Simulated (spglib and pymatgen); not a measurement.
Simulated powder pattern, Fe Kα, λ = 1.93735 Å (kinematic, ideal powder, no thermal factors, no anomalous dispersion; the 14 strongest lines at most, above 1 %, up to 2θ = 90°):

| 2θ (°) | I/Imax (%) |
|---|---|
| 27.66 | 24 |
| 37.96 | 25 |
| 38.42 | 30 |
| 42.01 | 47 |
| 47.61 | 61 |
| 49.67 | 64 |
| 49.96 | 48 |
| 54.17 | 35 |
| 55.70 | 33 |
| 56.30 | 95 |
| 58.06 | 47 |
| 58.40 | 44 |
| 59.04 | 100 |
| 60.94 | 45 |

### Question
Pick the candidate that matches the pattern.
(A) Hf2Ni7, C2/m (No. 12), a = 4.6101 Å, b = 8.1039 Å, c = 6.1998 Å, α = γ = 90.00°, β = 106.09°
(B) Hf5Ge4, Pnma (No. 62), a = 7.0137 Å, b = 13.3847 Å, c = 7.0927 Å, α = β = γ = 90.00°
(C) TiNi, Pmma (No. 51), a = 4.0860 Å, b = 2.8562 Å, c = 4.5868 Å, α = β = γ = 90.00°
(D) Ni19Ge12, C2 (No. 5), a = 11.6507 Å, b = 6.7117 Å, c = 10.0632 Å, α = γ = 90.00°, β = 90.07°

### Answer
A, Hf2Ni7, C2/m (No. 12), a = 4.6101 Å, b = 8.1039 Å, c = 6.1998 Å, α = γ = 90.00°, β = 106.09°

Other candidates: Hf5Ge4, DFT-relaxed, Materials Project mp-737; TiNi, DFT-relaxed, Materials Project mp-603347; Ni19Ge12, DFT-relaxed, Materials Project mp-30082.

Structure: Materials Project mp-1205858, relaxed with DFT. Analysis: spglib and pymatgen, 0.01 Å.
